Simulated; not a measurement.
DFT, PBE, plane waves, the program's default PAW files: CsReO4 (from the phase in space group 141, mp-505130) (O8Cs2Re2), 12 atoms, spin-polarised from a ferromagnetic start (2 μB on Re), ending non-magnetic. Basis and mesh were picked for this test and aren't claimed converged.

- cell = 8.47, 8.47, 8.47 Å; 139.2, 139.2, 59°
- task = single point
- k mesh = 4×4×4
- hamiltonian.xc = pbe
- kind of files = paw
- scf.occupations.method = fermi_dirac
- scf.occupations.width = 0.05 eV
- output.forces = true
- magnetization.spin_polarized = true
- binding of workers (--pin) = off
- k-point pools (--kpoint-pools) = 1
- memory maximum (--max-ram) = 8GiB
- accuracy = medium (default)
- basis.precision = auto (default)
- basis.xc_grid = 2 (default)
- scf.mixing.algorithm = auto (default)
- scf.mixing.preconditioner = auto (default)
- scf.convergence.dr2_threshold = 1e-07 (default)
- scf.lower_state_search = light (default)
- k-points after symmetry (for each spin) = 13
- bands at the start = 62
- electrons = 96
- plane waves at Γ = 4985
- cutoff (eV) = 420
- FFT grid = 40×40×60
- symmetry operations = 16

One run each.

All on 4 threads. Base settings, kept where nothing else is said: scf.eigensolver.kind = auto (default), scf.eigensolver.mixed_precision = false (default), scf.eigensolver.cushion = auto (default), scf.eigensolver.full_accuracy = false (default), scf.algorithm = auto (default) (scf.eigensolver.max_subspace_factor, scf.eigensolver.real_solve not set). The settings tried:
- scf.eigensolver.mixed_precision = true
- scf.eigensolver.real_solve = false
- the base settings
- scf.algorithm = direct_min
- scf.eigensolver.full_accuracy = true
- scf.eigensolver.kind = davidson
- scf.algorithm = density_mixing
- scf.eigensolver.kind = davidson, scf.eigensolver.max_subspace_factor = 6
- scf.eigensolver.kind = davidson, scf.eigensolver.cushion = true
- scf.eigensolver.kind = davidson, scf.eigensolver.max_subspace_factor = 2
- scf.eigensolver.kind = davidson, scf.eigensolver.mixed_precision = true

Q: Name the extremes by applications of H to a band: fewest, most, and any that don't converge.

A: Fewest applications of H to a band, with those close behind: scf.eigensolver.real_solve = false (32662); the base settings (32860); scf.algorithm = density_mixing (32860). Most among those that reach the base run's result: scf.algorithm = direct_min (242443). All converged.

```csv
setting,applications of H to a band,"SCF iterations (all cycles of the run, searches included)",end
scf.eigensolver.real_solve = false,32662,10,converged
the base settings,32860,10,converged
scf.algorithm = density_mixing,32860,10,converged
scf.eigensolver.kind = davidson,52118,10,converged
"scf.eigensolver.kind = davidson, scf.eigensolver.max_subspace_factor = 6",52118,10,converged
"scf.eigensolver.kind = davidson, scf.eigensolver.cushion = true",58942,12,converged
"scf.eigensolver.kind = davidson, scf.eigensolver.max_subspace_factor = 2",60250,11,converged
"scf.eigensolver.kind = davidson, scf.eigensolver.mixed_precision = true",63882,10,converged
scf.eigensolver.mixed_precision = true,63882,10,converged
scf.eigensolver.full_accuracy = true,91036,10,converged
scf.algorithm = direct_min,242443,11,converged
```

An iteration's cost differs between solvers, so these counts don't give the time.

Keys are those of the program.
